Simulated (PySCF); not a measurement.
Gas-phase reaction: 3 GaNH2 + 4 HCl → GaCl2NH2 + 2 GaH2Cl + 2 NH2

Energies from PySCF, thermal terms from the rigid-rotor harmonic-oscillator model, ideal gas at 1 bar. † marks an energy on the PBE0/def2-TZVP geometry and frequencies. Open shells (unrestricted): NH2 (multiplicity 2); the rest are closed-shell singlets. Ga: all electrons, no relativistic terms. GaNH2, GaCl2NH2, GaH2Cl: computed as isolated molecules; such fragments, hydroxides, amides, oligomers or adducts are transient or little studied in the gas.

ωB97X-V/def2-TZVP† gives ΔH°(298 K) = -85 kJ.

**Question.** What do ωB97M-V/def2-TZVP†, HF/def2-TZVP†, r2SCAN/def2-TZVP† give?

**Answer.** ωB97M-V/def2-TZVP†: -32 kJ; HF/def2-TZVP†: -242 kJ; r2SCAN/def2-TZVP†: -107 kJ. For scale, ΔH°(298 K) is -85 kJ at this level, -32 kJ at ωB97M-V/def2-TZVP†, and runs from -293 to 104 kJ over the 20 levels computed.
